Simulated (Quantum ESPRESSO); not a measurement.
## How field gradients follow strain in Rb3BiCl6 (Fm-3m)

```
CELL_PARAMETERS angstrom
      0.00000     5.75181     5.75181
      5.75181     0.00000     5.75181
      5.75181     5.75181     0.00000
ATOMIC_POSITIONS crystal
  Rb 0.75000 0.75000 0.75000
  Rb 0.25000 0.25000 0.25000
  Rb 0.50000 0.50000 0.50000
  Bi 0.00000 0.00000 0.00000
  Cl 0.76532 0.23468 0.23468
  Cl 0.23468 0.76532 0.76532
  Cl 0.23468 0.76532 0.23468
  Cl 0.76532 0.23468 0.76532
  Cl 0.23468 0.23468 0.76532
  Cl 0.76532 0.76532 0.23468
```
The cell was made here from a computed Materials Project entry: atoms relaxed in the unchanged cell (PBE without dispersion, pw.x of a modified build of Quantum ESPRESSO, symmetry kept). The parent is Rb3BiCl6 in Fm-3m; whether this form has been observed was not checked. Stability against distortions was not tested.

The last row's change in full: strained by +2 % along the cube axis and by -1 % across it, atoms relaxed (PBE, pw.x of Quantum ESPRESSO); the other rows go along the same path.

Method: field gradients by a PBE PAW density (pw.x of Quantum ESPRESSO, JTH datasets) with the all-electron reconstruction of Petrilli and co-workers, 25 Ha, k-mesh 4×4×4 through Γ. Values are those of the named site's first atom. Cores are frozen. Against all-electron runs on small test molecules, this scheme's |Vzz| missed by −3 to −9 % on Cl. Rb, Bi had no test against all-electron runs. Spin–orbit coupling is left out, a limit on Bi.

| axial strain (%) | Vzz Rb2 (a.u.) | Vzz Bi (a.u.) | Vzz Cl1 (a.u.) | Vzz Cl2 (a.u.) |
|---|---|---|---|---|
| -2 | -0.206 | -0.564 | 0.824 | 0.776 |
| 0 | 0.000 | 0.000 | 0.811 | 0.811 |
| +2 | 0.197 | 0.505 | 0.795 | 0.834 |

As single numbers, gradients under 0.02 a.u. lie near what cutoff and mesh leave (some 0.003 a.u. in our sweeps); these rows share cutoff and mesh counts, so their differences are steadier.
